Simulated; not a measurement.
Unnamed-code run on Ni (Fm-3m, 1 atom in the cell): self-consistent single point.

Method: PBE, PAW files (plane waves; the unnamed code).

```
Ni
1.0
    0.00000     1.75472     1.75472
    1.75472     0.00000     1.75472
    1.75472     1.75472     0.00000
Ni
1
Direct
  0.00000   0.00000   0.00000
```
Moments meant for the start (each program seeds them in its own way; μB, in the order of the atoms Ni): 1.0.

Reference input (self-consistent single point, DFT, PBE, plane waves, PAW files): basis.ecutwfc = 30.9 Ry; kpoints.mp_grid.grid = 16 16 16; hamiltonian.xc = pbe; hamiltonian.pseudopotentials = {kind: paw} (the program's default PAW files); magnetization.spin_polarized = true; scf.occupations.method = gaussian; scf.occupations.width = 0.0073 Ry. This run's input differs from it in these lines:

Input for the unnamed code:
```diff
@@ -10,3 +10,3 @@
 kpoints:
-  mp_grid: { grid: [16, 16, 16] }
+  mp_grid: { grid: [31, 31, 31] }
 hamiltonian:
@@ -17,3 +17,3 @@
 scf:
-  occupations: { method: gaussian, width: 0.0073 Ry }
+  occupations: { method: gaussian, width: 0.0015 Ry }
 output:
```

The program printed (abridged):

```
SCF iter   1: F=—  HF=-5839.097174 eV  |F-HF|=—  |Δ(HF+E_count)|=         —  Δρ=6.07e-2 (↑4.85e-2 ↓6.07e-2)  dr2=7.15e-1  dr2_m=9.96e-3  M=0.851 μB ∫|m|=0.910 μB  β_m=0.30  ethr=3.10e-3  ⟨swp⟩=3.4  Hψ=100844  notcnv=0
Mixer restart at iter 1: flushing history
all-band conjugate gradients solve this SCF's bands
preconditioner: auto → none
   [... lines left out ...]
SCF iter   9: F=—  HF=-5839.724081 eV  |F-HF|=—  |Δ(HF+E_count)|=   1.04e-6  Δρ=1.31e-5 (↑2.34e-6 ↓1.31e-5)  dr2=1.01e-8  dr2_m=3.97e-9  M=0.653 μB ∫|m|=0.744 μB  β_m=0.97  ethr=1.15e-8  ⟨swp⟩=2.3  Hψ=29471  notcnv=0  defer=1154
SCF iter  10: F=-5839.724081 eV  HF=-5839.724081 eV  |F-HF|=6.58e-10  |Δ(HF+E_count)|=  9.40e-10  Δρ=2.22e-6 (↑2.22e-6 ↓1.30e-6)  dr2=7.37e-10  dr2_m=2.51e-11  M=0.653 μB ∫|m|=0.744 μB  ethr=5.61e-11  ⟨swp⟩=4.2  Hψ=85972  notcnv=0
SCF 1 converged in 10 iterations: F = -5839.724081 eV  dr2 = 7.37e-10
Magnetization: 0.6529 μB (9.3265 up, 8.6735 down)
Absolute magnetization: 0.7452 μB (∫|ρ↑−ρ↓|, with the PAW one-centre terms)
Spin contamination: 0.0073 ħ² per cell (⟨S²⟩ above its minimum at these occupations)
Per-site moments (μB) at R_I (Å): [(0.6920405047595722, 1.0236388891440185)]
Free energy (F): -5839.724081 eV
Internal energy: -5839.723736 eV  (E = F + TS)
E sigma→0 (E₀):  -5839.723908 eV
Entropy (-TS):   -0.000345 eV (-0.345 meV/atom)
Fermi energy:    18.121460 eV
--- Forces (eV/Å), atoms counted from 1 ---
  atom   1  Ni    -0.00000000     0.00000000     0.00000000
--- Stress (GPa, compression-positive) ---
        1.663686      -0.000000       0.000000
       -0.000000       1.663686      -0.000000
        0.000000      -0.000000       1.663686
  P = ⅓ Tr σ = 1.6637 GPa (16.637 kbar)
  The stress holds the Pulay correction. Without it, at fixed plane waves, as pw.x and ABINIT print it: P = 1.5479 GPa
```

The run converged in 10 iterations. Against the reference run the free energy goes up by 3.9 meV/atom, the pressure goes from 1.40 to 1.66 GPa and the size of the net moment goes from 0.60 to 0.65 μB/atom.

The starting cell has typed, rounded lattice constants, without a prior relaxation at this level. Its lattice was rescaled by up to half a per cent. With one magnetic atom in the cell only a parallel order is possible. The unnamed code's pressure includes its estimate of the finite-basis (Pulay) stress.
